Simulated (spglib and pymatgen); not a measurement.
Simulated powder pattern, Co Kα, λ = 1.79026 Å (kinematic, ideal powder, no thermal factors, no anomalous dispersion; the 14 strongest lines at most, above 1 %, up to 2θ = 90°):

| 2θ (°) | I/Imax (%) |
|---|---|
| 31.87 | 16 |
| 33.45 | 14 |
| 33.71 | 15 |
| 37.86 | 100 |
| 38.23 | 33 |
| 39.29 | 42 |
| 39.37 | 37 |
| 40.44 | 27 |
| 44.04 | 28 |
| 44.37 | 28 |
| 56.84 | 14 |
| 65.50 | 19 |
| 77.29 | 14 |
| 79.13 | 16 |

Q: Pick the candidate that matches the pattern.
(A) Pr5Sn3, I4/mcm (No. 140), a = b = 12.6356 Å, c = 6.3940 Å, α = β = γ = 90.00°
(B) Pr3Sn, Pm-3m (No. 221), a = b = c = 4.9829 Å, α = β = γ = 90.00°
(C) Pr3Sn5, Cmcm (No. 63), a = 10.3594 Å, b = 8.2473 Å, c = 10.6497 Å, α = β = γ = 90.00°
(D) PrSn2, Cmmm (No. 65), a = 4.4953 Å, b = 16.5084 Å, c = 4.6075 Å, α = β = γ = 90.00°

A: C, Pr3Sn5, Cmcm (No. 63), a = 10.3594 Å, b = 8.2473 Å, c = 10.6497 Å, α = β = γ = 90.00°

Other candidates: PrSn2, DFT-relaxed, Materials Project mp-1025069; Pr5Sn3, DFT-relaxed, Materials Project mp-570696; Pr3Sn, DFT-relaxed, Materials Project mp-571188.

Structure: Materials Project mp-1190005, relaxed with DFT. By spglib and pymatgen, symprec 0.01 Å.
